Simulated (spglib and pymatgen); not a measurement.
Sm₃Te₄ in I-43d

Space group I-43d (No. 220); a = b = c = 9.467 Å, α = β = γ = 90.00°

```tsv
atom	site	symmetry	x	y	z
Sm	12a	-4..	0.0000	0.2500	0.3750
Te	16c	.3.	0.0720	0.0720	0.0720
```

The cell is strained by +3 % along [111]; perpendicular directions and fractional coordinates are kept.

Problem. Give the symmetry of the changed crystal and its independent sites.

Solution. Trigonal, point group 3m (order 6, from 24), Pearson symbol hR14. Geometry alone; nothing is said of energy. Sites in one of the equivalent settings:

Space group R3c, hexagonal axes (No. 161); a = 13.389 Å, b = 13.389 Å, c = 8.445 Å, α = 90.00°, β = 90.00°, γ = 120.00°

| atom | site | symmetry | x | y | z |
|---|---|---|---|---|---|
| Sm | 18b | 1 | 0.2083 | 0.1667 | 0.4167 |
| Te | 6a | 3. | 0.0000 | 0.0000 | 0.1440 |
| Te | 18b | 1 | 0.0707 | 0.2853 | 0.2853 |

Coordinates from mp-571144 of the Materials Project (computed, not measured). (spglib and pymatgen; tolerance 0.01 Å.)
